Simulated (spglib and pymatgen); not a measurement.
Cu₂AgPS₄: a form to analyse

The cell below is in an arbitrary setting: basis, origin, orientation and order of atoms are not standard.

```cif
data_Ag2Cu4P2S8
_chemical_formula_sum 'Ag2 Cu4 P2 S8'
_space_group_name_H-M_alt 'P 1'
_space_group_IT_number 1
_cell_length_a 8.85817
_cell_length_b 11.71180
_cell_length_c 9.85910
_cell_angle_alpha 147.332
_cell_angle_beta 116.159
_cell_angle_gamma 40.857
loop_
_space_group_symop_operation_xyz
  'x, y, z'
loop_
_atom_site_label
_atom_site_type_symbol
_atom_site_fract_x
_atom_site_fract_y
_atom_site_fract_z
_atom_site_occupancy
Ag1 Ag 0.43112 0.45623 0.41266 1
Ag2 Ag 0.43112 0.16183 0.61826 1
Cu1 Cu 0.68882 0.73657 0.94558 1
Cu2 Cu 0.68882 0.36609 0.07510 1
Cu3 Cu 0.18366 0.87125 0.07510 1
Cu4 Cu 0.18366 0.24173 0.94558 1
P1 P 0.92710 0.62559 0.58202 1
P2 P 0.92710 0.00051 0.45694 1
S1 S 0.83767 0.03431 0.99074 1
S2 S 0.58332 0.81687 0.55204 1
S3 S 0.58332 0.49679 0.73196 1
S4 S 0.26304 0.25740 0.21383 1
S5 S 0.02584 0.37435 0.55204 1
S6 S 0.26304 0.69682 0.15325 1
S7 S 0.02584 0.05427 0.73196 1
S8 S 0.83767 0.77065 0.22708 1
```

Task: What is the symmetry of this crystal? Give space group, standard cell and sites.

Result: Orthorhombic, point group mm2, Pearson symbol oP16; the primitive cell holds 16 atoms. Sites, in one of the equivalent choices of origin:

Space group Pmn2₁ (No. 31); a = 7.662 Å, b = 6.322 Å, c = 6.205 Å, α = 90.00°, β = 90.00°, γ = 90.00°

| atom | site | symmetry | x | y | z |
|---|---|---|---|---|---|
| Cu | 4b | 1 | 0.2474 | 0.1852 | 0.0097 |
| Ag | 2a | m.. | 0.0000 | 0.3528 | 0.5046 |
| P | 2a | m.. | 0.0000 | 0.6875 | 0.0006 |
| S | 4b | 1 | 0.2787 | 0.1600 | 0.3781 |
| S | 2a | m.. | 0.0000 | 0.7197 | 0.3365 |
| S | 2a | m.. | 0.0000 | 0.3682 | 0.9112 |

Coordinates from mp-1105189 of the Materials Project (computed, not measured). Analysis: spglib and pymatgen, 0.01 Å.
